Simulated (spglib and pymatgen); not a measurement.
Space group I-4 (No. 82); a = 5.3632 Å, b = 5.3632 Å, c = 10.8330 Å, α = 90.00°, β = 90.00°, γ = 90.00°

```json
[
 {"atom": "Cu", "site": "2a", "symmetry": "-4..", "x": "0.0000", "y": "0.0000", "z": "0.0000"},
 {"atom": "Cu", "site": "2c", "symmetry": "-4..", "x": "0.0000", "y": "0.5000", "z": "0.2500"},
 {"atom": "Ni", "site": "2b", "symmetry": "-4..", "x": "0.0000", "y": "0.0000", "z": "0.5000"},
 {"atom": "Sn", "site": "2d", "symmetry": "-4..", "x": "0.5000", "y": "0.0000", "z": "0.2500"},
 {"atom": "S", "site": "8g", "symmetry": "1", "x": "0.2405", "y": "0.2706", "z": "0.1152"}
]
```

In the conventional cell, repeated periodically, the Cu atom at (0.0000, 0.0000, 0.0000) of the first cell is removed; no atom relaxes.

Which space group has the crystal after this change?

Tetragonal, point group -4 (order 4, from 4), Pearson symbol tP15. Sites in one of the equivalent settings:

Space group P-4 (No. 81); a = 5.3632 Å, b = 5.3632 Å, c = 10.8330 Å, α = 90.00°, β = 90.00°, γ = 90.00°

```tsv
atom	site	symmetry	x	y	z
Cu	2g	2..	0.0000	0.5000	0.2500
Ni	1c	-4..	0.5000	0.5000	0.0000
Sn	2g	2..	0.5000	0.0000	0.2500
S	4h	1	0.2405	0.2706	0.1152
S	4h	1	0.2595	0.2294	0.6152
Cu	1d	-4..	0.5000	0.5000	0.5000
Ni	1b	-4..	0.0000	0.0000	0.5000
```

Coordinates from mp-1225842 of the Materials Project (computed, not measured). (spglib and pymatgen; tolerance 0.01 Å.)
